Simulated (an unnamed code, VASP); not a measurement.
## PbO (Litharge): VASP beside the unnamed code

Wanted: the spread between two codes on one cell, functional and k mesh.

Calculated with the unnamed code; plane waves, with VASP 6.6.1 beside it; band structure at LDA, band structure at PBEsol and band structure at r2SCAN.

The database entry behind the starting cell differs from later determinations by our own check (an axis about 0.4 % long against later determinations), so it need not match the best structure at ambient conditions.

## (1) The structure

It takes space group P4/nmm (No. 129, tetragonal). Conventional cell: a = 3.990 Å, b = 3.990 Å, c = 5.010 Å, α = 90.00°, β = 90.00°, γ = 90.00°. Nearest to Pb lie 4 O at 2.33 Å. Nearest to O lie 4 Pb at 2.33 Å. Farther neighbours and most contacts between anions are not listed.

As a file:

```xyz
4
Lattice="3.9900 0.0000 0.0000 0.0000 3.9900 0.0000 0.0000 0.0000 5.0100" Properties=species:S:1:pos:R:3 pbc="T T T"
Pb    0.0000    1.9950    1.2024
Pb    1.9950    0.0000    3.8076
O     0.0000    0.0000    0.0000
O     1.9950    1.9950    0.0000
```

## (2) VASP: band structure, LDA

Levels along a path test the potential and the projectors away from the mesh points.

Lines of VASP's logs that name or quote its potential files are left out.

The input, INCAR:

```
SYSTEM = PbO
PREC = Accurate
ENCUT = 520
EDIFF = 1E-06
NELM = 100
ISMEAR = 0
SIGMA = 0.02
LREAL = .FALSE.
ALGO = Normal
GGA = CA
NBANDS = 34
LORBIT = 11
LWAVE = .FALSE.
LCHARG = .FALSE.
KPAR = 4
NCORE = 2
```

The input, POSCAR:

```
PbO
1.0
    3.9900000000      0.0000000000      0.0000000000
    0.0000000000      3.9900000000      0.0000000000
    0.0000000000      0.0000000000      5.0100000000
Pb O
2 2
Direct
    0.0000000000      0.5000000000      0.2400000000
    0.5000000000      0.0000000000      0.7600000000
    0.0000000000      0.0000000000      0.0000000000
    0.5000000000      0.5000000000      0.0000000000
```

The input, KPOINTS:

```
Automatic mesh
0
Gamma
4 4 3
0 0 0
```

The input, KPOINTS_OPT:

```
Line mode
16
Line-mode
Reciprocal
  0.00000000   0.00000000   0.00000000 GAMMA
  0.00000000   0.50000000   0.00000000 X

  0.00000000   0.50000000   0.00000000 X
  0.50000000   0.50000000   0.00000000 M

  0.50000000   0.50000000   0.00000000 M
  0.00000000   0.00000000   0.00000000 GAMMA

  0.00000000   0.00000000   0.00000000 GAMMA
  0.00000000   0.00000000   0.50000000 Z

  0.00000000   0.00000000   0.50000000 Z
  0.00000000   0.50000000   0.50000000 R

  0.00000000   0.50000000   0.50000000 R
  0.50000000   0.50000000   0.50000000 A

  0.50000000   0.50000000   0.50000000 A
  0.00000000   0.00000000   0.50000000 Z

  0.00000000   0.50000000   0.00000000 X
  0.00000000   0.50000000   0.50000000 R

  0.50000000   0.50000000   0.00000000 M
  0.50000000   0.50000000   0.50000000 A
```

Potentials, in the order of the species: Pb_d and O (PBE family, release 64).

On the command line:

```bash
$ mpirun -np 8 vasp_std
```

Numbers of over 12 decimals in the logs are rounded to 6 here.

What it wrote:

```text
[banner, memory and clock lines left out]
running    8 mpi-ranks, on    1 nodes
 distrk:  each k-point on    2 cores,    4 groups
 distr:  one band on    2 cores,    1 groups

 POSCAR found type information on POSCAR PbO
 POSCAR found :  2 types and       4 ions
|                                                                             |
|               ----> ADVICE to this user running VASP <----                  |
|                                                                             |
|     You enforced a specific xc type in the INCAR file but a different       |
|     [... a line on the potential file left out ...]
|     I HOPE YOU KNOW WHAT YOU ARE DOING!                                     |
|                                                                             |

 LDA part: xc-table for (Slater(with rela. corr.)+CA(PZ))
 , standard interpolation
 POSCAR, INCAR and KPOINTS ok, starting setup
 FFT: planning ... GRIDC
 FFT: planning ... GRID_SOFT
 FFT: planning ... GRID
 WAVECAR not read
 entering main loop
       N       E                     dE             d eps       ncg     rms          rms(c)
DAV:   1     0.457873555993E+03    0.45787E+03   -0.18881E+04   816   0.139E+03
DAV:   2     0.285473434248E+02   -0.42933E+03   -0.40190E+03   824   0.388E+02
DAV:   3    -0.260809569985E+02   -0.54628E+02   -0.52903E+02   996   0.152E+02
DAV:   4    -0.286180308052E+02   -0.25371E+01   -0.25275E+01   976   0.332E+01
DAV:   5    -0.287057217724E+02   -0.87691E-01   -0.87666E-01  1112   0.654E+00    0.114E+01
DAV:   6    -0.248080180122E+02    0.38977E+01   -0.18439E+01  1246   0.330E+01    0.557E+00
DAV:   7    -0.245484551456E+02    0.25956E+00   -0.25499E+00  1046   0.962E+00    0.239E+00
DAV:   8    -0.244812882240E+02    0.67167E-01   -0.50469E-01   958   0.372E+00    0.620E-01
DAV:   9    -0.244751086255E+02    0.61796E-02   -0.33304E-02  1288   0.132E+00    0.218E-01
DAV:  10    -0.244756697909E+02   -0.56117E-03   -0.84546E-03  1186   0.876E-01    0.815E-02
DAV:  11    -0.244753962145E+02    0.27358E-03   -0.14163E-03  1502   0.392E-01    0.328E-02
DAV:  12    -0.244753853514E+02    0.10863E-04   -0.19737E-04  1222   0.104E-01    0.946E-03
DAV:  13    -0.244753838910E+02    0.14604E-05   -0.26146E-05  1176   0.359E-02    0.263E-03
DAV:  14    -0.244753839671E+02   -0.76112E-07   -0.15039E-06   730   0.857E-03
   1 F= -.24475384E+02 E0= -.24475384E+02  d E =-.824498E-12
 Start KPOINTS_OPT (optional k-point list driver)
k-point batch [1-12\144]
       N       E                     dE             ncg
DAV:   1     0.271059301785E+04   -0.12547E+04      816
DAV:   2    -0.234652599534E+04   -0.50571E+04      840
DAV:   3    -0.297125601360E+04   -0.62473E+03      954
DAV:   4    -0.300146757086E+04   -0.30212E+02      998
DAV:   5    -0.300255230348E+04   -0.10847E+01     1168
DAV:   6    -0.300258578518E+04   -0.33482E-01     1098
DAV:   7    -0.300258634645E+04   -0.56127E-03     1168
DAV:   8    -0.300258636346E+04   -0.17014E-04      958
DAV:   9    -0.300258636361E+04   -0.14255E-06      704
[...]
k-point batch [133-144\144]
       N       E                     dE             ncg
DAV:   1     0.254145240198E+04   -0.14538E+05      816
DAV:   2    -0.237721060309E+04   -0.49187E+04      832
DAV:   3    -0.299464427923E+04   -0.61743E+03     1006
DAV:   4    -0.302256464645E+04   -0.27920E+02      992
DAV:   5    -0.302358488906E+04   -0.10202E+01     1168
DAV:   6    -0.302361880095E+04   -0.33912E-01     1100
DAV:   7    -0.302362001932E+04   -0.12184E-02     1170
DAV:   8    -0.302362002669E+04   -0.73689E-05     1012
DAV:   9    -0.302362002685E+04   -0.15230E-06      722
```

From OUTCAR (step 2):

```text
ion  position               nearest neighbor table
   1  0.000  0.500  0.240-   3 2.33   4 2.33   3 2.33   4 2.33   2 3.71   2 3.71   2 3.71   2 3.71
                             2 3.84   2 3.84   2 3.84   2 3.84
   2  0.500  0.000  0.760-   3 2.33   4 2.33   4 2.33   3 2.33   1 3.71   1 3.71   1 3.71   1 3.71
                             1 3.84   1 3.84   1 3.84   1 3.84
   3  0.000  0.000  0.000-   1 2.33   2 2.33   1 2.33   2 2.33
   4  0.500  0.500  0.000-   1 2.33   2 2.33   2 2.33   1 2.33

  LATTYP: Found a simple tetragonal cell.
 ALAT       =     3.9900000000
 C/A-ratio  =     1.2556390977

 Subroutine GETGRP returns: Found 16 space group operations
 (whereof  8 operations were pure point group operations)

The static configuration has the point symmetry D_2d.
 The point group associated with its full space group is D_4h.

 Found     12 irreducible k-points:

   k-points           NKPTS =     12   k-points in BZ     NKDIM =     12   number of bands    NBANDS=     34

   dimension x,y,z NGX =    30 NGY =   30 NGZ =   40
   dimension x,y,z NGXF=    60 NGYF=   60 NGZF=   80

   ENCUT  =  520.0 eV  38.22 Ry    6.18 a.u.   7.42  7.42  9.32*2*pi/ulx,y,z

   NELECT =      40.0000    total number of electrons

 k-points in reciprocal lattice and weights: Automatic mesh
   0.00000000  0.00000000  0.00000000       0.021
   0.25000000  0.00000000  0.00000000       0.083
   0.50000000  0.00000000  0.00000000       0.042
   0.25000000  0.25000000  0.00000000       0.083
   0.50000000  0.25000000  0.00000000       0.083
   0.50000000  0.50000000  0.00000000       0.021
   0.00000000  0.00000000  0.33333333       0.042
   0.25000000  0.00000000  0.33333333       0.167
   0.50000000  0.00000000  0.33333333       0.083
   0.25000000  0.25000000  0.33333333       0.167
   0.50000000  0.25000000  0.33333333       0.167
   0.50000000  0.50000000  0.33333333       0.042

 average (electrostatic) potential at core
       1 -91.2952       2 -91.2952       3 -69.2961       4 -69.2961

 E-fermi :   4.7714

 k-point     1 :       0.0000    0.0000    0.0000
  band No.  band energies     occupation
    ...
     16       0.4843      2.00000
     17       3.0452      2.00000
     18       3.1164      2.00000
     19       3.1164      2.00000
     20       4.6832      2.00000
     21       7.0396      0.00000
     22      10.1334      0.00000
     23      10.1903      0.00000
     24      10.1903      0.00000
     25      11.1871      0.00000
    ...

 k-point     2 :       0.2500    0.0000    0.0000
  band No.  band energies     occupation
    ...
     16       0.8519      2.00000
     17       2.2413      2.00000
     18       2.7076      2.00000
     19       2.8109      2.00000
     20       4.4882      2.00000
     21       8.1688      0.00000
     22       8.1884      0.00000
     23      10.1237      0.00000
     24      10.5088      0.00000
     25      11.0053      0.00000
    ...

 k-point     3 :       0.5000    0.0000    0.0000
  band No.  band energies     occupation
    ...
     16       1.5404      2.00000
     17       1.7590      2.00000
     18       1.7590      2.00000
     19       3.0420      2.00000
     20       3.0420      2.00000
     21       8.0094      0.00000
     22       8.0094      0.00000
     23      11.2135      0.00000
     24      11.2135      0.00000
     25      11.2400      0.00000
    ...

  Total       -1.6748993     -1.6748993     -1.5960342      0.0000000      0.0000000      0.0000000
  in kB      -33.6446300    -33.6446300    -32.0604232      0.0000000      0.0000000      0.0000000
  external PRESSURE =     -33.1165610 kB  Pullay stress =       0.0000000 kB

  energy-cutoff  :      520.00
  volume of cell :       79.76
      direct lattice vectors                 reciprocal lattice vectors
     3.990000000  0.000000000  0.000000000     0.250626566  0.000000000  0.000000000
     0.000000000  3.990000000  0.000000000     0.000000000  0.250626566  0.000000000
     0.000000000  0.000000000  5.010000000     0.000000000  0.000000000  0.199600798

 POSITION                                       TOTAL-FORCE (eV/Angst)
 -----------------------------------------------------------------------------------
      0.00000      1.99500      1.20240         0.000000     -0.000000     -0.517773
      1.99500      0.00000      3.80760        -0.000000      0.000000      0.517773
      0.00000      0.00000      0.00000         0.000000     -0.000000     -0.000000
      1.99500      1.99500      0.00000         0.000000      0.000000     -0.000000
 -----------------------------------------------------------------------------------
    total drift:                                0.000000      0.000000      0.000000

  FREE ENERGIE OF THE ION-ELECTRON SYSTEM (eV)
  ---------------------------------------------------
  free  energy   TOTEN  =       -24.4753839671 eV

  energy  without entropy=      -24.4753839671  energy(sigma->0) =      -24.47538397

 total charge
# of ion       s       p       d       tot
------------------------------------------
    1        1.363   0.625   9.877  11.865
    2        1.363   0.625   9.877  11.865
    3        1.566   3.360   0.000   4.926
    4        1.566   3.360   0.000   4.926
--------------------------------------------------
tot          5.857   7.971  19.754  33.582

[... 3 further parts left out ...]
```

The PAW data sets were made with PBE, though LDA sets exist; this is a small mismatch. At this level the cell is under a tension of 3.3 GPa, so at these settings it is away from equilibrium.

## (3) the unnamed code: band structure, LDA

The unnamed code runs on its default PAW (the set named soft_2) files.

The same cell, functional (in two slightly different forms), mesh and smearing now go to the unnamed code, which takes its cutoff from its data sets.

The input, input.yaml:

```yaml
crystal:
  lattice:
    - [3.99, 0.0, 0.0]
    - [0.0, 3.99, 0.0]
    - [0.0, 0.0, 5.01]
  atoms:
    - { symbol: Pb, position: [0.0, 0.5, 0.24] }
    - { symbol: Pb, position: [0.5, 0.0, 0.76] }
    - { symbol: O, position: [0.0, 0.0, 0.0] }
    - { symbol: O, position: [0.5, 0.5, 0.0] }
hamiltonian:
  xc: lda
  pseudopotentials: { kind: paw }
kpoints:
  mp_grid: { grid: [4, 4, 3] }
  band_path:
    path:
      - [0.0, 0.0, 0.0]
      - [0.0, 0.13333, 0.0]
      - [0.0, 0.3, 0.0]
      - [0.0, 0.46667, 0.0]
      - [0.1, 0.5, 0.0]
      - [0.26667, 0.5, 0.0]
      - [0.43333, 0.5, 0.0]
      - [0.5, 0.5, 0.0]
      - [0.43333, 0.43333, 0.0]
      - [0.26667, 0.26667, 0.0]
      - [0.1, 0.1, 0.0]
      - [0.06667, 0.06667, 0.0]
      - [0.0, 0.0, 0.03333]
      - [0.0, 0.0, 0.2]
      - [0.0, 0.0, 0.36667]
      - [0.0, 0.0, 0.5]
      - [0.0, 0.16667, 0.5]
      - [0.0, 0.3, 0.5]
      - [0.0, 0.46667, 0.5]
      - [0.1, 0.5, 0.5]
      - [0.26667, 0.5, 0.5]
      - [0.43333, 0.5, 0.5]
      - [0.43333, 0.43333, 0.5]
      - [0.26667, 0.26667, 0.5]
      - [0.1, 0.1, 0.5]
      - [0.0, 0.5, 0.03333]
      - [0.0, 0.5, 0.2]
      - [0.0, 0.5, 0.36667]
      - [0.5, 0.5, 0.0]
      - [0.5, 0.5, 0.16667]
      - [0.5, 0.5, 0.33333]
      - [0.5, 0.5, 0.5]
    npoints: 1
scf:
  occupations: { method: gaussian, width: 0.02 }
  n_extra_bands: 8
output:
  forces: true
  stress: true
  eigenvalues: true
```

On the command line:

```bash
$ dft run input.yaml --threads 2 --pin off --max-ram 4608MiB --backend cpu --events-out ev --progress --plain --runs-dir out
```

What it wrote:

```text
scf.n_extra_bands = 8 over 20 filled bands (N_el = 40.0): the run solves 28 bands
Engine: dft, aarch64-unknown-linux-gnu
Pseudopotentials: kind: paw
Pseudopotential: Pb, paw, valence charge 14, recommended cutoff 420 eV (normal), Pb.paw
Pseudopotential: O, paw, valence charge 6, recommended cutoff 420 eV (normal), O.paw
Functional definition: SPW92
  exchange = slater_x
  correlation = pw_c
Crystal: 4 atoms, lattice volume = 79.760 Å³
Basis set: ecut = 420 eV, 1569 PW (Γ)
Bands: 28, of which v1, the nominal top of the filled ones, is band 20 counted from 1 (19 counted from 0)
Symmetry: 16 space group operations
Space group: P4/nmm (ITA 129), of the structure as read, at distance tolerance 4.3e-5 Å
k-points: 12 of 48
Non-local potential: Pb, projectors of the file, l = 0: 2, l = 1: 2, l = 2: 2, l = 3: 2
Non-local potential: O, projectors of the file, l = 0: 2, l = 1: 2, l = 2: 1
PAW form: soft (Blöchl's): semilocal exchange-correlation on the pseudo side does not see the compensation charge
PAW frozen core: Pb, regenerated for the run's functional, and the local potential with it (the file was generated under x = pbe(κ = 0.804, μ = 0.219515), c = pbe(β = 0.066725))
PAW frozen core: O, regenerated for the run's functional, and the local potential with it (the file was generated under x = pbe(κ = 0.804, μ = 0.219515), c = pbe(β = 0.066725))
PAW one-centre angular grid: Pb, 590 points (default); XC on 64 Gauss nodes
PAW one-centre angular grid: O, 110 points (default); XC on 64 Gauss nodes
Initial density: superposition of atomic densities (neutral atoms: chi_scale 0, normalization atom), corrected by the library's trained network
Initial wavefunctions: pseudopotential atomic-orbital guess
Functional: x = slater, c = lda
SCF iter   1: F=—  HF=-24314.563371 eV  |F-HF|=—  |Δ(HF+E_count)|=         —  Δρ=1.44e-2  dr2=1.69e-1  ethr=1.77e-3  ⟨swp⟩=6.9  Hψ=1622  notcnv=0
preconditioner: auto → Resta (q_TF=auto, 2.432 Å⁻¹)  ε∞=3.4  [insulator: Δε(μ)=0.962 eV  Ē_g=17.123 eV  σ=0.020 eV  W_gap=1.00  n_scr=18 (ndim 8)  ℏωp=26.3 eV  f_vac=0.035  D(μ)=0.00/eV (n_scr^D=0)  ε∞_Penn≈3.4]
SCF iter   2: F=—  HF=-24314.537274 eV  |F-HF|=—  |Δ(HF+E_count)|=   2.61e-2  Δρ=7.72e-3  dr2=3.86e-2  ethr=4.22e-4  ⟨swp⟩=2.1  Hψ=566  notcnv=0  defer=31
SCF iter   3: F=—  HF=-24314.529228 eV  |F-HF|=—  |Δ(HF+E_count)|=   8.05e-3  Δρ=1.81e-3  dr2=1.66e-3  ethr=9.64e-5  ⟨swp⟩=2.0  Hψ=437  notcnv=0  defer=32
SCF iter   4: F=—  HF=-24314.528620 eV  |F-HF|=—  |Δ(HF+E_count)|=   6.08e-4  Δρ=2.85e-4  dr2=6.11e-5  ethr=4.14e-6  ⟨swp⟩=2.0  Hψ=564  notcnv=0  defer=32
SCF iter   5: F=—  HF=-24314.528610 eV  |F-HF|=—  |Δ(HF+E_count)|=   9.79e-6  Δρ=5.99e-5  dr2=4.60e-6  ethr=1.53e-7  ⟨swp⟩=2.0  Hψ=393  notcnv=0  defer=32
SCF iter   6: F=—  HF=-24314.528609 eV  |F-HF|=—  |Δ(HF+E_count)|=   5.70e-7  Δρ=1.78e-5  dr2=4.17e-7  ethr=1.15e-8  ⟨swp⟩=1.4  Hψ=320  notcnv=0  defer=32
SCF iter   7: F=-24314.528609 eV  HF=-24314.528609 eV  |F-HF|=1.32e-9  |Δ(HF+E_count)|=   4.65e-9  Δρ=3.09e-6  dr2=6.46e-9  ethr=2.50e-10  ⟨swp⟩=10.3  Hψ=1705  notcnv=0
SCF 1 converged in 7 iterations: F = -24314.528609 eV  dr2 = 6.46e-9
  greatest PAW one-centre occupation: 0.984 electrons in one spin orbital (limit 2), on the Pb atom at site 1 (counted from 0), in its partial waves of l = 2
NSCF: frozen V_eff on 32 k-points
SCF converged after 7 iterations
Free energy (F): -24314.528609 eV
Harris-Foulkes:  -24314.528609 eV  (|F-HF|=1.32e-9)
Internal energy: -24314.528609 eV  (E = F + TS)
E sigma→0 (E₀):  -24314.528609 eV
Fermi energy:    8.587217 eV
--- Per-component energies (eV) ---
  E_band       = -117.942714
  E_kinetic    = 925.194733
  E_local      = -3101.002688  (includes V_loc(G=0)·N_el)
  E_nonlocal   = 809.941326
  E_hartree    = 1224.240497
  E_xc         = -582.034100
  E_vxc        = -452.034264  (∫ρ·V_xc dr)
  E_paw        = -20500.541730  (= ΣΔE_a)
  E_vpaw       = -748.530474  (= ΣTr[D̂ρ^β])
  E_aug_tail   = 0.004905  (compensation charges beyond the density's cutoff)
  E_ewald      = -3090.369968
  E_core_change = 0.038416  (= ΣΔE_core)
  E_smearing   = -0.000000  (= −TS)
  E_closure    = 0.000000  (closes the sum)
  Σ components = -24314.528609   (vs F -24314.528609, Δ=0.00e0)
--- Forces (eV/Å), atoms counted from 1 ---
  atom   1  Pb     0.00000000     0.00000000    -0.60753805
  atom   2  Pb     0.00000000     0.00000000     0.60753805
  atom   3  O      0.00000000     0.00000000    -0.00000000
  atom   4  O      0.00000000     0.00000000    -0.00000000
  max |Σ_I F_I| component: 5.55e-17 eV/Å
--- Stress (GPa, compression-positive) ---
       -3.660864       0.000000       0.000000
        0.000000      -3.660864       0.000000
        0.000000       0.000000      -3.497156
  P = ⅓ Tr σ = -3.6063 GPa (-36.063 kbar)
--- Band table (eV; the first three rows and the last of 12) ---
  k-point 0: bands = [... 16 lower, 6.4153, 6.4891, 6.4891, 8.0257, 10.3986, 13.5064, 13.5454, 13.5454, ... 4 higher]
  k-point 1: bands = [... 16 lower, 6.3835, 6.4678, 6.4678, 7.4524, 9.9578, 12.1661, 12.1661, 12.5915, ... 4 higher]
  k-point 2: bands = [... 16 lower, 5.6129, 6.0816, 6.1831, 7.8306, 11.5290, 11.5403, 13.4825, 13.8632, ... 4 higher]
  k-point 11: bands = [... 16 lower, 5.9140, 5.9140, 7.1063, 7.1063, 10.5392, 10.5392, 13.6138, 13.6138, ... 4 higher]
```

Elapsed: 1.5 s, on 2 threads of Arm Neoverse V2, shared host; peak memory 0.31 GiB; 2.9 s of CPU time.

## (4) Side by side

Known differences besides the potentials themselves: the two LDA forms differ slightly; the cutoff is 420 eV in the unnamed code and 520 eV in VASP; the unnamed code makes its cores anew for this functional, VASP keeps those of its PBE data sets; VASP's log shows a relativistic correction to its local exchange, the unnamed code's none. Total energies have different zeros and are not compared.

Both answers:

```tsv
quantity	unnamed code	VASP	difference
pressure (GPa)	-3.61	-3.31	-0.29
pressure without the unnamed code's Pulay correction (GPa)	-4.03	-3.31	-0.72
gap over the path points (eV)	1.112	1.093	+0.019
```

Forces (eV/Å; atoms numbered as in POSCAR):

```tsv
atom	unnamed code x, y, z	VASP x, y, z
Pb1	0.000, 0.000, -0.608	0.000, 0.000, -0.518
Pb2	0.000, 0.000, 0.608	0.000, 0.000, 0.518
O3	0.000, 0.000, 0.000	0.000, 0.000, 0.000
O4	0.000, 0.000, 0.000	0.000, 0.000, 0.000
```

Levels at points of the path, from each program's valence-band top (eV; 4 filled, then empty):

```tsv
k (reciprocal lattice)	unnamed code	VASP
0.000 0.000 0.000	-1.62 -1.55 -1.55 -0.01 2.36 5.47 5.51	-1.65 -1.58 -1.58 -0.01 2.34 5.44 5.50
0.000 0.133 0.000	-2.00 -1.67 -1.60 -0.01 2.84 4.37 5.60	-2.03 -1.70 -1.63 0.00 2.82 4.35 5.59
0.000 0.300 0.000	-2.54 -2.12 -1.97 -0.42 3.30 3.62 5.49	-2.57 -2.15 -2.00 -0.42 3.28 3.62 5.47
0.000 0.467 0.000	-3.00 -2.77 -1.80 -1.45 3.27 3.39 6.39	-3.03 -2.80 -1.82 -1.46 3.26 3.38 6.36
0.100 0.500 0.000	-2.66 -2.66 -1.58 -1.58 3.20 3.20 5.96	-2.69 -2.69 -1.60 -1.60 3.20 3.20 5.94
0.267 0.500 0.000	-2.08 -2.08 -1.34 -1.34 2.33 2.33 5.31	-2.10 -2.10 -1.36 -1.36 2.32 2.32 5.30
0.433 0.500 0.000	-1.69 -1.69 -1.00 -1.00 1.26 1.26 5.18	-1.69 -1.69 -1.03 -1.03 1.24 1.24 5.16
0.500 0.500 0.000	-1.66 -1.66 -0.93 -0.93 1.11 1.11 5.17	-1.66 -1.66 -0.96 -0.96 1.09 1.09 5.15
0.433 0.433 0.000	-1.89 -1.52 -1.19 -0.95 1.34 1.42 5.11	-1.89 -1.52 -1.22 -0.98 1.33 1.41 5.10
0.267 0.267 0.000	-2.74 -2.71 -1.13 -0.58 2.83 3.20 4.71	-2.77 -2.74 -1.17 -0.58 2.81 3.19 4.69
```

The forces differ by 37 meV/Å r.m.s., which is 17.3 % of the r.m.s. force of 0.21 eV/Å (both taken over all components). Among the levels compared at these points, filled levels agree within 35 meV and empty ones within 31 meV. The unnamed code's pressure holds a Pulay correction of 0.42 GPa; VASP's holds none.

## (5) Other set-ups

Further runs change the set-up of one program: the unnamed code's method, potentials or start, or VASP's data sets, cutoff or form of LDA. The table gives the unnamed code less VASP for each quantity, since a change that brings one quantity closer may part another.

```tsv
run	r.m.s. force difference (meV/Å)	pressure (GPa)	gap over the path points (eV)	pressure without the unnamed code's Pulay correction (GPa)
as above	37	-0.29	0.019	-0.72
cores kept as stored	36	-0.28	0.017	-0.67
The unnamed code's all-electron LAPW method	34	-0.26	0.017	
The unnamed code's larger PAW set (cutoff 900 eV)	32	-0.21	0.022	
norm-conserving potentials (cutoff 1143 eV)	15	0.095	0.015
```

Wall times of the further runs, in the table's order: the unnamed code 1.5 s, the unnamed code 20 s, the unnamed code 4.9 s and the unnamed code 4.7 s, on 2 threads of Arm Neoverse V2, shared host.

[end of part 1 of 2]

[Lines on the potential files, build, host, timing and source positions are cut from VASP's logs without a mark.]

[Logs are printed without paths, hosts, clocks, repeated set-up lines and the standing remarks that a program may print on its own settings, such as how far it seeks lower states.]

[Hosts, paths, dates, database ids (printed as entryN), source tags and the programs' standing remarks are cut or masked in the printed files.]

[VASP's PBE data sets in a run with another functional are called a small mismatch above; for pressures it isn't always small: they can move by 1 GPa and more.]
